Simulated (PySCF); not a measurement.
Gas-phase reaction: 2 InCl3.NH3 + N2H2 → 2 InH + 6 HCl + 2 N2

Computed with PySCF and rigid-rotor harmonic-oscillator thermochemistry at 1 bar. † marks an energy on the PBE0/def2-TZVP geometry and frequencies; other levels use their own. CCSD(T) freezes the core. All species are closed-shell singlets. B3LYP is the form with VWN-RPA correlation. In: scalar-relativistic def2 core potential, no spin-orbit coupling. Adducts (InCl3.NH3) have no counterpoise correction, and HF, PBE, BLYP, B3LYP and PBE0 lack dispersion. InCl3.NH3, InH: computed as isolated molecules; such fragments, hydroxides, amides, oligomers or adducts are transient or little studied in the gas. CCSD(T) isn't extrapolated to the basis-set limit. The harmonic model lacks anharmonicity and excited electronic states, which grow with temperature; levels with a mode under 35 cm⁻¹ are left out. Soft modes under 120 cm⁻¹ make the harmonic entropy rough for InCl3.NH3.

ΔH° and ΔS° at 298 K: B3LYP/def2-TZVP† 642 kJ, 884 J/K; CCSD(T)/def2-SVP† 685 kJ, 884 J/K; PBE/def2-SVP 772 kJ, 883 J/K; PBE/def2-TZVP† 710 kJ, 884 J/K.

Task: With the heat capacities included, give log10 K (1 bar) at 500, 800, 1000, 1200, 2500 K from B3LYP/def2-TZVP†, CCSD(T)/def2-SVP†, PBE/def2-SVP, PBE/def2-TZVP†.

Result: 
| T (K) | B3LYP/def2-TZVP† | CCSD(T)/def2-SVP† | PBE/def2-SVP | PBE/def2-TZVP† |
|---|---|---|---|---|
| 500 | -20.9 | -25.3 | -34.4 | -27.9 |
| 800 | 4.2 | 1.5 | -4.3 | -0.2 |
| 1000 | 12.5 | 10.3 | 5.6 | 8.9 |
| 1200 | 17.9 | 16.1 | 12.1 | 15.0 |
| 2500 | 31.3 | 30.4 | 28.4 | 29.9 |
